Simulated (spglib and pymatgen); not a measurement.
Space group P4/mbm (No. 127); a = 7.3504 Å, b = 7.3504 Å, c = 3.7115 Å, α = 90.00°, β = 90.00°, γ = 90.00°

```tsv
atom	site	symmetry	x	y	z
Tb	4h	m.2m	0.1731	0.3269	0.5000
Mg	2a	4/m..	0.0000	0.0000	0.0000
Ni	4g	m.2m	0.3826	0.1174	0.0000
```

The cell is strained by +2 % along [100]; perpendicular directions and fractional coordinates are kept.

Problem. What space group results, and how do the sites split?

Solution. Orthorhombic, point group mmm (order 8, from 16), Pearson symbol oP10. Sites in one of the equivalent settings:

Space group Pbam (No. 55); a = 7.350 Å, b = 7.497 Å, c = 3.711 Å, α = β = γ = 90.00°

| atom | site | symmetry | x | y | z |
|---|---|---|---|---|---|
| Tb | 4h | ..m | 0.3269 | 0.1731 | 0.5000 |
| Mg | 2a | ..2/m | 0.0000 | 0.0000 | 0.0000 |
| Ni | 4g | ..m | 0.1174 | 0.3826 | 0.0000 |

The structure is the DFT-relaxed one (GGA, GGA+U or r2SCAN) of Materials Project entry mp-1206554. By spglib and pymatgen, symprec 0.01 Å.
